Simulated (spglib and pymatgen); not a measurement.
## SrBiO₃: a form to analyse

```yaml
crystal:
  lattice:
    - [5.95496, 0.00000, 0.00000]
    - [0.00000, 6.14412, 0.00000]
    - [-5.94980, 0.00000, 8.50541]
  atoms:
    - { symbol: Sr, position: [0.73637, 0.44885, 0.75076] }
    - { symbol: Sr, position: [0.26363, 0.55115, 0.24924] }
    - { symbol: Sr, position: [0.26363, 0.94885, 0.74924] }
    - { symbol: Sr, position: [0.73637, 0.05115, 0.25076] }
    - { symbol: Bi, position: [0.00000, 0.00000, 0.00000] }
    - { symbol: Bi, position: [0.00000, 0.50000, 0.50000] }
    - { symbol: Bi, position: [0.50000, 0.00000, 0.50000] }
    - { symbol: Bi, position: [0.50000, 0.50000, 0.00000] }
    - { symbol: O, position: [0.63028, 0.21440, 0.94111] }
    - { symbol: O, position: [0.36972, 0.78560, 0.05889] }
    - { symbol: O, position: [0.36972, 0.71440, 0.55889] }
    - { symbol: O, position: [0.63028, 0.28560, 0.44111] }
    - { symbol: O, position: [0.73559, 0.69403, 0.94740] }
    - { symbol: O, position: [0.26441, 0.30597, 0.05260] }
    - { symbol: O, position: [0.26441, 0.19403, 0.55260] }
    - { symbol: O, position: [0.73559, 0.80597, 0.44740] }
    - { symbol: O, position: [0.15634, 0.54228, 0.76136] }
    - { symbol: O, position: [0.84366, 0.45772, 0.23864] }
    - { symbol: O, position: [0.84366, 0.04228, 0.73864] }
    - { symbol: O, position: [0.15634, 0.95772, 0.26136] }
```

Question: Give it as an XYZ file.

Answer: 
```xyz
20
Lattice="5.9550 0.0000 0.0000 0.0000 6.1441 0.0000 -5.9498 0.0000 8.5054" Properties=species:S:1:pos:R:3 pbc="T T T"
Sr    -0.0818     2.7578     6.3855
Sr     0.0870     3.3863     2.1199
Sr    -2.8879     5.8298     6.3726
Sr     2.8931     0.3143     2.1328
Bi     0.0000     0.0000     0.0000
Bi    -2.9749     3.0721     4.2527
Bi     0.0026     0.0000     4.2527
Bi     2.9775     3.0721     0.0000
O     -1.8461     1.3173     8.0045
O      1.8513     4.8268     0.5009
O     -1.1236     4.3894     4.7536
O      1.1288     1.7548     3.7518
O     -1.2564     4.2642     8.0580
O      1.2616     1.8799     0.4474
O     -1.7133     1.1921     4.7001
O      1.7185     4.9520     3.8053
O     -3.5989     3.3318     6.4757
O      3.6041     2.8123     2.0297
O      0.6292     0.2598     6.2824
O     -0.6240     5.8843     2.2230
```

The structure is the DFT-relaxed one (GGA, GGA+U or r2SCAN) of Materials Project entry mp-29164. (spglib and pymatgen; tolerance 0.01 Å.)
